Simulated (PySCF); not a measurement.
Gas-phase reaction: 2 Sb(CH3)3 + 3 C4H6 (butadiene) = 2 Sb + 6 C3H6 (propylene)

Computed with PySCF and rigid-rotor harmonic-oscillator thermochemistry at 1 bar. † marks an energy on the PBE0/def2-TZVP geometry and frequencies; other levels use their own. MP2 freezes the core. Open shells (unrestricted): Sb (multiplicity 4); the rest are closed-shell singlets. Sb: scalar-relativistic def2 core potential, no spin-orbit coupling. MP2 isn't extrapolated to the basis-set limit; its ΔH°(298 K) is 99.9 kJ in def2-SVP and 253.4 kJ in def2-TZVPP. The harmonic model lacks anharmonicity and excited electronic states, which grow with temperature; levels with a mode under 35 cm⁻¹ are left out. Internal rotation in C4H6 (butadiene), C3H6 (propylene) is treated as a harmonic vibration of one conformer, which makes the entropy rough. Soft modes under 120 cm⁻¹ make the harmonic entropy rough for Sb(CH3)3.

```tsv
level	ΔE electronic, kJ	ΔH°(298 K), kJ	ΔS°(298 K), J/K	ΔG°(1200 K), kJ
BLYP/def2-TZVP†	251	266	402	-181
HF/def2-TZVP†	-112	-96	402	-544
MP2/def2-SVP†	84	100	402	-348
PBE/def2-SVP	242	255	398	-186
PBE/def2-TZVP†	281	296	402	-151
LDA/def2-TZVP†	420	435	402	-13
ωB97M-V/def2-TZVP†	243	259	402	-189
ωB97X-V/def2-TZVP†	289	305	402	-143
```
ΔH° is lowest at HF/def2-TZVP† and highest at LDA/def2-TZVP†. No reference value is set beside these.
